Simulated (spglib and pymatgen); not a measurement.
Space group I4/mmm (No. 139); a = b = 3.871 Å, c = 9.767 Å, α = β = γ = 90.00°

| atom | site | symmetry | x | y | z |
|---|---|---|---|---|---|
| Gd | 2a | 4/mmm | 0.0000 | 0.0000 | 0.0000 |
| Co | 4d | -4m2 | 0.0000 | 0.5000 | 0.2500 |
| Si | 4e | 4mm | 0.0000 | 0.0000 | 0.3695 |

The cell is strained by +3 % along [110]; perpendicular directions and fractional coordinates are kept.

**Question.** What space group results, and how do the sites split?

**Answer.** Orthorhombic, point group mmm (order 8, from 16), Pearson symbol oF20. Sites in one of the equivalent settings:

Space group Fmmm (No. 69); a = 5.474 Å, b = 5.638 Å, c = 9.767 Å, α = β = γ = 90.00°

```
atom  site  symmetry       x       y       z
----  ----  --------  ------  ------  ------
Gd      4a       mmm  0.0000  0.0000  0.0000
Co      8f       222  0.2500  0.2500  0.2500
Si      8i       mm2  0.0000  0.0000  0.3695
```

The structure is the DFT-relaxed one (GGA, GGA+U or r2SCAN) of Materials Project entry mp-542985. By spglib and pymatgen, symprec 0.01 Å.
